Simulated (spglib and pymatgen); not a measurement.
## Yb(GeRu)2 structure problem

```yaml
crystal:
  lattice:
    - [-2.13849, 2.13849, 4.96124]
    - [2.13849, -2.13849, 4.96124]
    - [2.13849, 2.13849, -4.96124]
  atoms:
    - { symbol: Yb, position: [0.00000, 0.00000, 0.00000] }
    - { symbol: Ge, position: [0.63113, 0.63113, 0.00000] }
    - { symbol: Ge, position: [0.36887, 0.36887, 0.00000] }
    - { symbol: Ru, position: [0.25000, 0.75000, 0.50000] }
    - { symbol: Ru, position: [0.75000, 0.25000, 0.50000] }
```

Question: Give the reciprocal lattice vectors (with 2π) and the volume of the Brillouin zone.

Answer: rows in 1/Å:
```
0.0000  1.4691  0.6332
1.4691  0.0000  0.6332
1.4691  1.4691  0.0000
```

Zone volume 2.733 Å⁻³.

Question: Reduce the Γ-centred 8×8×8 Monkhorst–Pack mesh by symmetry and time reversal: how many points are left?

Answer: 59 of 512.

Question: Which high-symmetry points and path would a band plot use?

Answer: Several could match; the one computed here: the path of Hinuma et al. (seekpath, lattice type tI2): Γ–X, X–P, P–N, N–Γ, Γ–M, M–S, S_0–Γ, X–R, G–M.

```csv
point,k1,k2,k3
Γ,0.0000,0.0000,0.0000
X,0.0000,0.0000,0.5000
P,0.2500,0.2500,0.2500
N,0.0000,0.5000,0.0000
M,0.5000,0.5000,-0.5000
S,0.2964,0.7036,-0.2964
S_0,-0.2964,0.2964,0.2964
R,-0.0929,0.0929,0.5000
G,0.5000,0.5000,-0.0929
```

Coordinates from mp-21366 of the Materials Project (computed, not measured). Analysis: spglib and pymatgen, 0.01 Å.
